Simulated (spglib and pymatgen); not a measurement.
Simulated powder pattern, Cu Kα1, λ = 1.54056 Å (kinematic, ideal powder, no thermal factors, no anomalous dispersion; the 14 strongest lines at most, above 1 %, up to 2θ = 90°):

```
2θ (°)  I/Imax (%)
------  ----------
20.14           40
20.61           34
20.70           55
21.42          100
22.67           60
25.95           18
29.03           29
33.42           14
33.60          9.9
35.23           12
36.69           17
41.07           13
46.55           18
64.92           10
```

To which candidate does the pattern belong?
A. TePb, Pnma (No. 62), a = 13.9341 Å, b = 4.6567 Å, c = 4.5875 Å, α = β = γ = 90.00°
B. BeF2, I-43m (No. 217), a = b = c = 8.2862 Å, α = β = γ = 90.00°
C. TeF6, Pnma (No. 62), a = 9.4666 Å, b = 8.5763 Å, c = 4.9782 Å, α = β = γ = 90.00°
D. In2Te3, R-3m, hexagonal axes (No. 166), a = b = 4.3482 Å, c = 29.3671 Å, α = β = 90.00°, γ = 120.00°

C, TeF6, Pnma (No. 62), a = 9.4666 Å, b = 8.5763 Å, c = 4.9782 Å, α = β = γ = 90.00°

Other candidates: BeF2, DFT-relaxed, Materials Project mp-561543; In2Te3, DFT-relaxed, Materials Project mp-1068510; TePb, DFT-relaxed, Materials Project mp-1079574.

Coordinates from mp-1875 of the Materials Project (computed, not measured). By spglib and pymatgen, symprec 0.01 Å.
